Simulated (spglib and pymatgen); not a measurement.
Simulated powder pattern, Cu Kα, λ = 1.54184 Å (kinematic, ideal powder, no thermal factors, no anomalous dispersion; the 14 strongest lines at most, above 1 %, up to 2θ = 90°):

| 2θ (°) | I/Imax (%) |
|---|---|
| 19.99 | 57 |
| 35.72 | 100 |
| 37.85 | 67 |
| 40.62 | 40 |
| 43.16 | 99 |
| 45.66 | 60 |
| 59.23 | 20 |
| 63.22 | 25 |
| 66.46 | 9.9 |
| 68.41 | 11 |
| 72.07 | 29 |
| 81.36 | 11 |
| 84.36 | 17 |
| 86.16 | 14 |

Problem. Which structure gives this pattern?
A. CoF3, P-1 (No. 2), a = 4.7632 Å, b = 4.7896 Å, c = 5.1488 Å, α = 63.02°, β = 62.70°, γ = 60.74°
B. Sc2S3, Fddd, origin choice 1 (No. 70), a = 7.4240 Å, b = 10.4278 Å, c = 22.1466 Å, α = β = γ = 90.00°
C. Sc2Co, I4/mcm (No. 140), a = b = 6.2826 Å, c = 5.6274 Å, α = β = γ = 90.00°
D. VCo3, P6₃/mmc (No. 194), a = b = 4.9242 Å, c = 12.0115 Å, α = β = 90.00°, γ = 120.00°

Solution. C, Sc2Co, I4/mcm (No. 140), a = b = 6.2826 Å, c = 5.6274 Å, α = β = γ = 90.00°

Other candidates: CoF3, DFT-relaxed, Materials Project mp-559473; Sc2S3, DFT-relaxed, Materials Project mp-401; VCo3, DFT-relaxed, Materials Project mp-542614.

Coordinates from mp-30562 of the Materials Project (computed, not measured). (spglib and pymatgen; tolerance 0.01 Å.)
